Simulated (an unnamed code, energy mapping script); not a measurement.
# Spin model of CoTeO4 monolayer from collinear orders (0.1 holes a magnetic atom)

How strongly do the moments of CoTeO4 monolayer couple under PBE+U (4.02 eV)? The plan is to run several orders and fit a Heisenberg model.

Main program and level: unnamed code; PBE with U = 4.02 eV on Co d, ortho-atomic projectors; plane waves, U on orthogonalised atomic orbitals unless named otherwise, collinear spin, no spin–orbit coupling.

This is a report of a sequence of runs, with most program output left out.

## (1) Starting point

The cell holds 6 atoms: 1 Co, 1 Te and 4 O. Cell: a = 5.470 Å, b = 3.091 Å, c = 17.183 Å, α = 90.0°, β = 90.0°, γ = 90.0°. It derives from CoTeO4. one layer cut from the bulk crystal, unrelaxed, 15 A of vacuum. Vacuum lies along c.

The cell comes from a database of computed structures, and need not be the one that the compound takes in experiment.

This cell differs from the given one by: 0.1 holes a magnetic atom. The charge is balanced by a uniform background.

A Hubbard U penalises fractional filling of the shell. It raises the cost of virtual hops to the neighbours, so couplings that rest on such hops usually weaken.

## (2) One set of occupation matrices for all orders

A corrected shell can settle in several orbital fillings. One parallel run, with an occupation width a fifth wider than the orders use, therefore is to supply the occupation matrices. All orders start from them.

Contents of input.yaml:

```yaml
crystal:
  lattice:
    - [5.469653, 0.0, 0.0]
    - [0.0, 3.091475, 0.0]
    - [0.0, 0.0, 17.183464]
  atoms:
    - { symbol: Co, position: [0.0, 0.5, 0.5], spin: 3.0 }
    - { symbol: Te, position: [0.5, 0.0, 0.5] }
    - { symbol: O, position: [0.809053, 0.0, 0.448323] }
    - { symbol: O, position: [0.190947, 0.0, 0.551677] }
    - { symbol: O, position: [0.36227, 0.5, 0.436466] }
    - { symbol: O, position: [0.63773, 0.5, 0.563534] }
magnetization:
  spin_polarized: true
total_charge: 0.1
kpoints:
  mp_grid: { grid: [6, 10, 1] }
hamiltonian:
  xc: pbe
  hubbard:
    sites: [{ species: Co, l: d, u_eff: 4.02 }]
    projectors: ortho-atomic
scf:
  occupations: { method: fermi_dirac, width: 0.084 }
output:
  eigenvalues: true
```

Started as:

```
> dft run input.yaml --threads 4 --pin off --max-ram 8192MiB --backend cpu --events-out ev --progress --plain --runs-dir out
```

Wall time 51 s (4 threads of Arm Neoverse V1, shared host); peak memory 1.7 GiB; 3.3 min of CPU time.

Numbers from this step:

```yaml
final_state: ferromagnetic
electrons_in_the_corrected_shells: 7.263 e
largest_moment: 2.534 μB
```

## (3) Parallel start in cell A (12 atoms)

Each cell gets its own parallel run on the same mesh, so that most of the mesh error cancels in the differences.

Contents of input.yaml:

```yaml
crystal:
  lattice:
    - [5.469653, 0.0, 0.0]
    - [0.0, 6.18295, 0.0]
    - [0.0, 0.0, 17.183464]
  atoms:
    - { symbol: Co, position: [0.0, 0.25, 0.5], spin: 3.0 }
    - { symbol: Co, position: [0.0, 0.75, 0.5], spin: 3.0 }
    - { symbol: Te, position: [0.5, 0.0, 0.5] }
    - { symbol: Te, position: [0.5, 0.5, 0.5] }
    - { symbol: O, position: [0.809053, 0.0, 0.448323] }
    - { symbol: O, position: [0.809053, 0.5, 0.448323] }
    - { symbol: O, position: [0.190947, 0.0, 0.551677] }
    - { symbol: O, position: [0.190947, 0.5, 0.551677] }
    - { symbol: O, position: [0.36227, 0.25, 0.436466] }
    - { symbol: O, position: [0.36227, 0.75, 0.436466] }
    - { symbol: O, position: [0.63773, 0.25, 0.563534] }
    - { symbol: O, position: [0.63773, 0.75, 0.563534] }
magnetization:
  spin_polarized: true
total_charge: 0.2
kpoints:
  mp_grid: { grid: [6, 5, 1] }
hamiltonian:
  xc: pbe
  hubbard:
    sites:
      - { species: Co, l: d, u_eff: 4.02 }
      - { site: 0, l: d, u_eff: 4.02, starting_ns: [{ spin: up, occupation_matrix: co1_major }, { spin: down, occupation_matrix: co1_minor }] }
      - { site: 1, l: d, u_eff: 4.02, starting_ns: [{ spin: up, occupation_matrix: co1_major }, { spin: down, occupation_matrix: co1_minor }] }
    projectors: ortho-atomic
    occupation_matrices:
      co1_major:
        matrix:
          - [0.995, -0.003, 0.0, 0.002, 0.0]
          - [-0.003, 0.996, 0.0, -0.001, 0.0]
          - [0.0, 0.0, 0.982, 0.0, 0.011]
          - [0.002, -0.001, 0.0, 0.995, 0.0]
          - [0.0, 0.0, 0.011, 0.0, 0.984]
      co1_minor:
        matrix:
          - [0.228, 0.239, 0.0, -0.287, 0.0]
          - [0.239, 0.372, 0.0, -0.334, 0.0]
          - [0.0, 0.0, 0.77, 0.0, 0.354]
          - [-0.287, -0.334, 0.0, 0.538, 0.0]
          - [0.0, 0.0, 0.354, 0.0, 0.403]
scf:
  occupations: { method: fermi_dirac, width: 0.07 }
output:
  eigenvalues: true
```

Run time: 29 s. Hardware: 4 threads; peak memory 1.9 GiB; 1.9 min of CPU time.

Spin moment in the sphere by atom:

```tsv
atom	spin moment in the sphere (μB)
Co1	2.53
Co2	2.53
Te3	0.00
Te4	0.00
O5	0.05
O6	0.05
O7	0.05
O8	0.05
O9	0.03
O10	0.03
O11	0.03
O12	0.03
```

The run ends ferromagnetic.

## (4) Run 2 (compensated +−; cell A, 12 atoms)

This order reverses 2 of the 2 neighbours at 3.09 Å, 0 of the 2 neighbours at 5.47 Å and 4 of the 4 neighbours at 6.28 Å, counted for an average magnetic atom.

Edit input.yaml of step 3 so:

```diff
@@ -7,3 +7,3 @@
     - { symbol: Co, position: [0.0, 0.25, 0.5], spin: 3.0 }
-    - { symbol: Co, position: [0.0, 0.75, 0.5], spin: 3.0 }
+    - { symbol: Co, position: [0.0, 0.75, 0.5], spin: -3.0 }
     - { symbol: Te, position: [0.5, 0.0, 0.5] }
@@ -29,3 +29,3 @@
       - { site: 0, l: d, u_eff: 4.02, starting_ns: [{ spin: up, occupation_matrix: co1_major }, { spin: down, occupation_matrix: co1_minor }] }
-      - { site: 1, l: d, u_eff: 4.02, starting_ns: [{ spin: up, occupation_matrix: co1_major }, { spin: down, occupation_matrix: co1_minor }] }
+      - { site: 1, l: d, u_eff: 4.02, starting_ns: [{ spin: up, occupation_matrix: co1_minor }, { spin: down, occupation_matrix: co1_major }] }
     projectors: ortho-atomic
```

The job ended after 33 s (4 threads; peak memory 1.9 GiB).

Spin moment in the sphere by atom:

```tsv
atom	spin moment in the sphere (μB)
Co1	2.54
Co2	-2.54
Te3	0.00
Te4	0.00
O5	0.00
O6	0.00
O7	0.00
O8	0.00
O9	0.02
O10	-0.02
O11	0.02
O12	-0.02
```

The run ends antiferromagnetic, 12.84 meV a magnetic atom above the parallel order of its cell (energies taken at zero occupation width, not the printed F).

## (5) Parallel start in cell B (12 atoms)

The parallel order again, as the reference for this cell.

This run holds the same structure in another cell (a 5.470 → 10.939 Å, b 6.183 → 3.091 Å).

Contents of input.yaml:

```yaml
crystal:
  lattice:
    - [10.939306, 0.0, 0.0]
    - [0.0, 3.091475, 0.0]
    - [0.0, 0.0, 17.183464]
  atoms:
    - { symbol: Co, position: [0.0, 0.5, 0.5], spin: 3.0 }
    - { symbol: Co, position: [0.5, 0.5, 0.5], spin: 3.0 }
    - { symbol: Te, position: [0.25, 0.0, 0.5] }
    - { symbol: Te, position: [0.75, 0.0, 0.5] }
    - { symbol: O, position: [0.4045265, 0.0, 0.448323] }
    - { symbol: O, position: [0.9045265, 0.0, 0.448323] }
    - { symbol: O, position: [0.0954735, 0.0, 0.551677] }
    - { symbol: O, position: [0.5954735, 0.0, 0.551677] }
    - { symbol: O, position: [0.181135, 0.5, 0.436466] }
    - { symbol: O, position: [0.681135, 0.5, 0.436466] }
    - { symbol: O, position: [0.318865, 0.5, 0.563534] }
    - { symbol: O, position: [0.818865, 0.5, 0.563534] }
magnetization:
  spin_polarized: true
total_charge: 0.2
kpoints:
  mp_grid: { grid: [3, 10, 1] }
hamiltonian:
  xc: pbe
  hubbard:
    sites:
      - { species: Co, l: d, u_eff: 4.02 }
      - { site: 0, l: d, u_eff: 4.02, starting_ns: [{ spin: up, occupation_matrix: co1_major }, { spin: down, occupation_matrix: co1_minor }] }
      - { site: 1, l: d, u_eff: 4.02, starting_ns: [{ spin: up, occupation_matrix: co1_major }, { spin: down, occupation_matrix: co1_minor }] }
    projectors: ortho-atomic
    occupation_matrices:
      co1_major:
        matrix:
          - [0.995, -0.003, 0.0, 0.002, 0.0]
          - [-0.003, 0.996, 0.0, -0.001, 0.0]
          - [0.0, 0.0, 0.982, 0.0, 0.011]
          - [0.002, -0.001, 0.0, 0.995, 0.0]
          - [0.0, 0.0, 0.011, 0.0, 0.984]
      co1_minor:
        matrix:
          - [0.228, 0.239, 0.0, -0.287, 0.0]
          - [0.239, 0.372, 0.0, -0.334, 0.0]
          - [0.0, 0.0, 0.77, 0.0, 0.354]
          - [-0.287, -0.334, 0.0, 0.538, 0.0]
          - [0.0, 0.0, 0.354, 0.0, 0.403]
scf:
  occupations: { method: fermi_dirac, width: 0.07 }
output:
  eigenvalues: true
```

Elapsed: 35 s, on 4 threads; peak memory 1.9 GiB; 2.2 min of CPU time.

The run ends ferromagnetic. For each magnetic atom its energy differs from the parallel run of the first cell by 0.01 meV, an error that one common reference would have brought in.

## (6) Compensated +− start in cell B (12 atoms)

This order reverses 0 of the 2 neighbours at 3.09 Å, 2 of the 2 neighbours at 5.47 Å and 4 of the 4 neighbours at 6.28 Å, counted for an average magnetic atom.

Edit input.yaml of step 5 so:

```diff
@@ -7,3 +7,3 @@
     - { symbol: Co, position: [0.0, 0.5, 0.5], spin: 3.0 }
-    - { symbol: Co, position: [0.5, 0.5, 0.5], spin: 3.0 }
+    - { symbol: Co, position: [0.5, 0.5, 0.5], spin: -3.0 }
     - { symbol: Te, position: [0.25, 0.0, 0.5] }
@@ -29,3 +29,3 @@
       - { site: 0, l: d, u_eff: 4.02, starting_ns: [{ spin: up, occupation_matrix: co1_major }, { spin: down, occupation_matrix: co1_minor }] }
-      - { site: 1, l: d, u_eff: 4.02, starting_ns: [{ spin: up, occupation_matrix: co1_major }, { spin: down, occupation_matrix: co1_minor }] }
+      - { site: 1, l: d, u_eff: 4.02, starting_ns: [{ spin: up, occupation_matrix: co1_minor }, { spin: down, occupation_matrix: co1_major }] }
     projectors: ortho-atomic
```

Run time: 36 s. Hardware: 4 threads; peak memory 1.9 GiB.

The run ends antiferromagnetic, 4.62 meV a magnetic atom below the parallel order of its cell (energies taken at zero occupation width, not the printed F).

## (7) Order 5: parallel, cell C of 12 atoms

This run holds the same structure in another cell (a 10.939 → 6.283 Å, b 3.091 → 6.183 Å, γ 90.0 → 60.5°).

Contents of input.yaml:

```yaml
crystal:
  lattice:
    - [5.469653, 3.091475, 0.0]
    - [0.0, 6.18295, 0.0]
    - [0.0, 0.0, 17.183464]
  atoms:
    - { symbol: Co, position: [0.0, 0.25, 0.5], spin: 3.0 }
    - { symbol: Co, position: [0.0, 0.75, 0.5], spin: 3.0 }
    - { symbol: Te, position: [0.5, 0.75, 0.5] }
    - { symbol: Te, position: [0.5, 0.25, 0.5] }
    - { symbol: O, position: [0.809053, 0.5954735, 0.448323] }
    - { symbol: O, position: [0.809053, 0.0954735, 0.448323] }
    - { symbol: O, position: [0.190947, 0.9045265, 0.551677] }
    - { symbol: O, position: [0.190947, 0.4045265, 0.551677] }
    - { symbol: O, position: [0.36227, 0.068865, 0.436466] }
    - { symbol: O, position: [0.36227, 0.568865, 0.436466] }
    - { symbol: O, position: [0.63773, 0.931135, 0.563534] }
    - { symbol: O, position: [0.63773, 0.431135, 0.563534] }
magnetization:
  spin_polarized: true
total_charge: 0.2
kpoints:
  mp_grid: { grid: [6, 6, 1] }
hamiltonian:
  xc: pbe
  hubbard:
    sites:
      - { species: Co, l: d, u_eff: 4.02 }
      - { site: 0, l: d, u_eff: 4.02, starting_ns: [{ spin: up, occupation_matrix: co1_major }, { spin: down, occupation_matrix: co1_minor }] }
      - { site: 1, l: d, u_eff: 4.02, starting_ns: [{ spin: up, occupation_matrix: co1_major }, { spin: down, occupation_matrix: co1_minor }] }
    projectors: ortho-atomic
    occupation_matrices:
      co1_major:
        matrix:
          - [0.995, -0.003, 0.0, 0.002, 0.0]
          - [-0.003, 0.996, 0.0, -0.001, 0.0]
          - [0.0, 0.0, 0.982, 0.0, 0.011]
          - [0.002, -0.001, 0.0, 0.995, 0.0]
          - [0.0, 0.0, 0.011, 0.0, 0.984]
      co1_minor:
        matrix:
          - [0.228, 0.239, 0.0, -0.287, 0.0]
          - [0.239, 0.372, 0.0, -0.334, 0.0]
          - [0.0, 0.0, 0.77, 0.0, 0.354]
          - [-0.287, -0.334, 0.0, 0.538, 0.0]
          - [0.0, 0.0, 0.354, 0.0, 0.403]
scf:
  occupations: { method: fermi_dirac, width: 0.07 }
output:
  eigenvalues: true
```

Wall time 32 s (4 threads); peak memory 1.9 GiB; 2.1 min of CPU time.

The run ends ferromagnetic. For each magnetic atom its energy differs from the parallel run of the first cell by 0.24 meV, an error that one common reference would have brought in.

## (8) Run 6 (compensated +−; cell C, 12 atoms)

This order reverses 2 of the 2 neighbours at 3.09 Å, 2 of the 2 neighbours at 5.47 Å and 0 of the 4 neighbours at 6.28 Å, counted for an average magnetic atom.

Edit input.yaml of step 7 so:

```diff
@@ -7,3 +7,3 @@
     - { symbol: Co, position: [0.0, 0.25, 0.5], spin: 3.0 }
-    - { symbol: Co, position: [0.0, 0.75, 0.5], spin: 3.0 }
+    - { symbol: Co, position: [0.0, 0.75, 0.5], spin: -3.0 }
     - { symbol: Te, position: [0.5, 0.75, 0.5] }
@@ -29,3 +29,3 @@
       - { site: 0, l: d, u_eff: 4.02, starting_ns: [{ spin: up, occupation_matrix: co1_major }, { spin: down, occupation_matrix: co1_minor }] }
-      - { site: 1, l: d, u_eff: 4.02, starting_ns: [{ spin: up, occupation_matrix: co1_major }, { spin: down, occupation_matrix: co1_minor }] }
+      - { site: 1, l: d, u_eff: 4.02, starting_ns: [{ spin: up, occupation_matrix: co1_minor }, { spin: down, occupation_matrix: co1_major }] }
     projectors: ortho-atomic
```

Elapsed: 36 s, on 4 threads; peak memory 2 GiB; 2.4 min of CPU time.

The run ends antiferromagnetic, 15.88 meV a magnetic atom above the parallel order of its cell (energies taken at zero occupation width, not the printed F).

## (9) Order 7: parallel, cell D of 18 atoms

A new cell needs its own zero of energy.

Contents of input.yaml:

```yaml
crystal:
  lattice:
    - [16.408959, 0.0, 0.0]
    - [0.0, 3.091475, 0.0]
    - [0.0, 0.0, 17.183464]
  atoms:
    - { symbol: Co, position: [0.0, 0.5, 0.5], spin: 3.0 }
    - { symbol: Co, position: [0.333333333, 0.5, 0.5], spin: 3.0 }
    - { symbol: Co, position: [0.666666667, 0.5, 0.5], spin: 3.0 }
    - { symbol: Te, position: [0.166666667, 0.0, 0.5] }
    - { symbol: Te, position: [0.5, 0.0, 0.5] }
    - { symbol: Te, position: [0.833333333, 0.0, 0.5] }
    - { symbol: O, position: [0.269684333, 0.0, 0.448323] }
    - { symbol: O, position: [0.603017667, 0.0, 0.448323] }
    - { symbol: O, position: [0.936351, 0.0, 0.448323] }
    - { symbol: O, position: [0.063649, 0.0, 0.551677] }
    - { symbol: O, position: [0.396982333, 0.0, 0.551677] }
    - { symbol: O, position: [0.730315667, 0.0, 0.551677] }
    - { symbol: O, position: [0.120756667, 0.5, 0.436466] }
    - { symbol: O, position: [0.45409, 0.5, 0.436466] }
    - { symbol: O, position: [0.787423333, 0.5, 0.436466] }
    - { symbol: O, position: [0.212576667, 0.5, 0.563534] }
    - { symbol: O, position: [0.54591, 0.5, 0.563534] }
    - { symbol: O, position: [0.879243333, 0.5, 0.563534] }
magnetization:
  spin_polarized: true
total_charge: 0.3
kpoints:
  mp_grid: { grid: [2, 10, 1] }
hamiltonian:
  xc: pbe
  hubbard:
    sites:
      - { species: Co, l: d, u_eff: 4.02 }
      - { site: 0, l: d, u_eff: 4.02, starting_ns: [{ spin: up, occupation_matrix: co1_major }, { spin: down, occupation_matrix: co1_minor }] }
      - { site: 1, l: d, u_eff: 4.02, starting_ns: [{ spin: up, occupation_matrix: co1_major }, { spin: down, occupation_matrix: co1_minor }] }
      - { site: 2, l: d, u_eff: 4.02, starting_ns: [{ spin: up, occupation_matrix: co1_major }, { spin: down, occupation_matrix: co1_minor }] }
    projectors: ortho-atomic
    occupation_matrices:
      co1_major:
        matrix:
          - [0.995, -0.003, 0.0, 0.002, 0.0]
          - [-0.003, 0.996, 0.0, -0.001, 0.0]
          - [0.0, 0.0, 0.982, 0.0, 0.011]
          - [0.002, -0.001, 0.0, 0.995, 0.0]
          - [0.0, 0.0, 0.011, 0.0, 0.984]
      co1_minor:
        matrix:
          - [0.228, 0.239, 0.0, -0.287, 0.0]
          - [0.239, 0.372, 0.0, -0.334, 0.0]
          - [0.0, 0.0, 0.77, 0.0, 0.354]
          - [-0.287, -0.334, 0.0, 0.538, 0.0]
          - [0.0, 0.0, 0.354, 0.0, 0.403]
scf:
  occupations: { method: fermi_dirac, width: 0.07 }
output:
  eigenvalues: true
```

The job ended after 89 s (4 threads; peak memory 3.5 GiB; 5.8 min of CPU time).

The run ends ferromagnetic. For each magnetic atom its energy differs from the parallel run of the first cell by 0.00 meV, an error that one common reference would have brought in.

(Continued in part 2 of 2.)

[Logs and program files are shortened in this print: banners, set-up blocks, solver, clock and traceback lines can be left out without a mark of their own.]

[Logs are printed without paths, hosts, clocks, repeated set-up lines and the standing remarks that a program may print on its own settings, such as how far it seeks lower states.]

[Hosts, paths, dates, database ids (printed as entryN), source tags and the programs' standing remarks are cut or masked in the printed files.]

[Where a cell is said to come from a database of computed structures, the database is the Materials Project.]
